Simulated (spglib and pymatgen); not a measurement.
Ba₂LaTaO₆ in R-3

Space group R-3, hexagonal axes (No. 148); a = b = 6.200 Å, c = 14.950 Å, α = β = 90.00°, γ = 120.00°

```tsv
atom	site	symmetry	x	y	z
Ba	6c	3.	0.0000	0.0000	0.2523
La	3a	-3.	0.0000	0.0000	0.0000
Ta	3b	-3.	0.0000	0.0000	0.5000
O	18f	1	0.1255	0.3657	0.0889
```

Question: Can this crystal be polar, piezoelectric or chiral, and how many independent tensor components has it?

Answer: 
- Point group = -3
- Centre of inversion = yes
- Chiral (Sohncke) group = no
- Spontaneous polarisation = forbidden
- Dielectric tensor = 2 independent; non-zero ε11, ε22, ε33
- Piezoelectric tensor = all zero
- Elastic tensor = 7 independent; non-zero C11, C12, C13, C14, C15, C22, C23, C24, C25, C33, C44, C46, C55, C56, C66

(Cartesian frame: a along x, b in the xy plane; Voigt indices.)

The structure is the DFT-relaxed one (GGA, GGA+U or r2SCAN) of Materials Project entry mp-13056. By spglib and pymatgen, symprec 0.01 Å.
